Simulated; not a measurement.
Species: [B(F)3(NH3)] (charge 0, multiplicity 1), formula H3BF3N.

**Question.** How many basis functions does the program with frozen-core CCSD(T)/cc-pVTZ // PBE-D3(BJ)/def2-SVP use, how many core orbitals are frozen, and how many electrons are correlated?

**Answer.** 192 basis functions and 5 frozen orbitals, which leaves 32 correlated electrons. Core time is of the order of minutes.
